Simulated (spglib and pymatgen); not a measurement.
The cell below is in an arbitrary setting: basis, origin, orientation and order of atoms are not standard.

```xyz
10
Lattice="-0.9022 -10.5871 -0.5108 -3.5130 10.9276 1.2506 -0.7200 0.2747 -4.4230" Properties=species:S:1:pos:R:3 pbc="T T T"
Cu    -2.0796    -4.0997    -3.2136
Cu    -3.2683     3.6660    -0.2591
Cu    -1.3914    -0.3855    -0.8162
Cu    -3.9590    -0.0778    -2.6578
Gd    -2.9090     7.8818    -0.0557
La    -1.5347     2.2949    -2.9051
Sn    -3.4843     1.1304    -0.3814
Sn    -1.8656    -1.5884    -3.0924
Sn    -1.8394    -5.6430    -1.0699
Sn    -3.5048     5.2517    -2.4007
```

What is the symmetry of this crystal? Give space group, standard cell and sites.

Tetragonal, point group 4mm, Pearson symbol tP10; the primitive cell holds 10 atoms. Sites, in one of the equivalent choices of origin:

Space group P4mm (No. 99); a = b = 4.490 Å, c = 10.638 Å, α = β = γ = 90.00°

```
atom  site  symmetry       x       y       z
----  ----  --------  ------  ------  ------
La      1a       4mm  0.0000  0.0000  0.7613
Gd      1b       4mm  0.5000  0.5000  0.2367
Cu      1b       4mm  0.5000  0.5000  0.6349
Cu      1a       4mm  0.0000  0.0000  0.3653
Cu      2c      2mm.  0.0000  0.5000  0.0015
Sn      1b       4mm  0.5000  0.5000  0.8744
Sn      1a       4mm  0.0000  0.0000  0.1281
Sn      2c      2mm.  0.0000  0.5000  0.4981
```

Coordinates from mp-1223511 of the Materials Project (computed, not measured). Worked out with spglib and pymatgen to 0.01 Å.
